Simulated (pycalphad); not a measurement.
Source of the numbers: pycalphad with the COST 507 light-alloy database (1999); pressure 1 atm. No gas phase is included, though pure Al would boil below 2777 °C. These are 1990s assessments: newer ones move some temperatures and phases. Kinetics are ignored, which matters at the lower temperatures.

Q: How does the equilibrium phase assembly of Ta-40Al (at.%) change on cooling from 2777 °C to 277 °C?

A: 
```csv
T (°C),phases above,phases below
1929.3,liquid,liquid + SIGMA
1595.6,liquid + SIGMA,SIGMA
468.4,SIGMA,AL3TA2_L + SIGMA
```
Changes were sought between steps of 100 K, so a narrower field can be missed.

Database names, with the compositions (at.%) that they take in these runs: SIGMA: Ta 60-70 Al 30-40; AL3TA2_L: Al 60 Ta 40.
